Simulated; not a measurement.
A self-consistent single point of Y3Be (P1, 8 atoms in the cell) with the unnamed code.

Level of theory: r2SCAN-D3BJ-ATM, default PAW files made with PBE (plane waves; the unnamed code).

```xyz
8
Lattice="7.1278 0.0000 0.0000 -3.5639 6.1728 0.0000 0.0000 0.0000 5.7170" Properties=species:S:1:pos:R:3 pbc="T T T"
Y      3.5903     4.1117     1.5001
Y     -1.8550     5.2420     4.4552
Y      1.7328     0.9149     1.4578
Y      0.0228     2.0762     4.2166
Y      5.3848     0.9992     1.4164
Y      1.8871     5.0201     4.2105
Be    -0.0280     4.1304     1.3767
Be     3.5206     2.1968     4.2347
```

Reference input (self-consistent single point, DFT, PBE, plane waves, default PAW files): kpoints.mp_grid.grid = 4 4 4; hamiltonian.xc = pbe; hamiltonian.pseudopotentials = {kind: paw} (the program's default PAW files); scf.occupations.method = fermi_dirac; scf.occupations.width = 0.05 eV. This run's input differs from it in these lines:

Input for the unnamed code:
```diff
@@ -18,3 +18,4 @@
 hamiltonian:
-  xc: pbe
+  xc: r2scan
+  dispersion: d3bjatm
   pseudopotentials: { kind: paw }
```

Output (repeated stretches shortened):

```
SCF iter   1: F=—  HF=-23342.566581 eV  |F-HF|=—  |Δ(HF+E_count)|=         —  Δρ=6.44e-3  dr2=3.17e-1  dr2_τ=2.48e-2  ethr=1.77e-3  ⟨swp⟩=8.6  Hψ=6656  notcnv=0
all-band conjugate gradients solve this SCF's bands
preconditioner: auto → Kerker (q_TF=auto, 2.204 Å⁻¹)
SCF iter   2: F=—  HF=-23342.653593 eV  |F-HF|=—  |Δ(HF+E_count)|=   8.70e-2  Δρ=4.22e-3  dr2=1.31e-1  dr2_τ=1.23e-3  ethr=4.52e-4  ⟨swp⟩=2.3  Hψ=2513  notcnv=0
   [... lines left out ...]
SCF iter   6: F=—  HF=-23342.643249 eV  |F-HF|=—  |Δ(HF+E_count)|=   1.63e-4  Δρ=2.38e-5  dr2=2.98e-6  dr2_τ=1.85e-7  ethr=3.94e-8  ⟨swp⟩=2.0  Hψ=1905  notcnv=0
SCF iter   7: F=—  HF=-23342.643250 eV  |F-HF|=—  |Δ(HF+E_count)|=   7.48e-7  Δρ=9.20e-6  dr2=4.24e-7  dr2_τ=2.76e-8  ethr=4.25e-9  ⟨swp⟩=2.0  Hψ=1961  notcnv=0
SCF iter   8: F=-23342.643250 eV  HF=-23342.643250 eV  |F-HF|=1.04e-9  |Δ(HF+E_count)|=   1.31e-7  Δρ=2.00e-6  dr2=1.86e-8  dr2_τ=2.58e-9  ethr=1.43e-10  ⟨swp⟩=7.3  Hψ=6106  notcnv=0
SCF 1 converged in 8 iterations: F = -23342.643250 eV  dr2 = 1.86e-8
Free energy (F): -23342.643250 eV
Internal energy: -23342.570763 eV  (E = F + TS)
E sigma→0 (E₀):  -23342.607007 eV
Entropy (-TS):   -0.072487 eV (-9.061 meV/atom)
Fermi energy:    7.506769 eV
--- Forces (eV/Å), atoms counted from 1 ---
  atom   1  Y     -0.01479346    -0.99214022    -0.09100954
  atom   2  Y      1.03289883    -0.67211337    -0.39662730
  atom   3  Y      0.84203470     0.76263793     0.14673820
  atom   4  Y     -0.21489922     0.71321690     0.19249227
  atom   5  Y     -0.71839852     0.25857871    -0.24399481
  atom   6  Y     -0.83420639    -0.08731269     0.31544219
  atom   7  Be    -0.02738105     0.00043131     0.05862674
  atom   8  Be    -0.06525974     0.01671613     0.01833248
--- Stress (GPa, compression-positive) ---
       -6.105102      -0.086657      -0.601676
       -0.086657      -6.107331       0.481748
       -0.601676       0.481748      -5.672709
  P = ⅓ Tr σ = -5.9617 GPa (-59.617 kbar)
  The stress holds the Pulay correction. Without it, at fixed plane waves, as pw.x and ABINIT print it: P = -5.9789 GPa
```

The run converged in 8 iterations. Against the reference run the pressure goes from -5.55 to -5.96 GPa and the largest force goes from 1.155 to 1.295 eV/Å. The full log also holds: “WARN basis.ecutwfc = 500 eV, the default”.

The starting cell was generated: these elements placed on a structure prototype, without a prior relaxation; it need not be a known phase or ordering of this composition. Its atoms were displaced at random. With a pressure of about -6 GPa the cell is away from its equilibrium volume at this level. Forces in this geometry exceed 1 eV/Å. The unnamed code's pressure includes its estimate of the finite-basis (Pulay) stress.

Cost on one core of a shared machine: roughly 40 s.
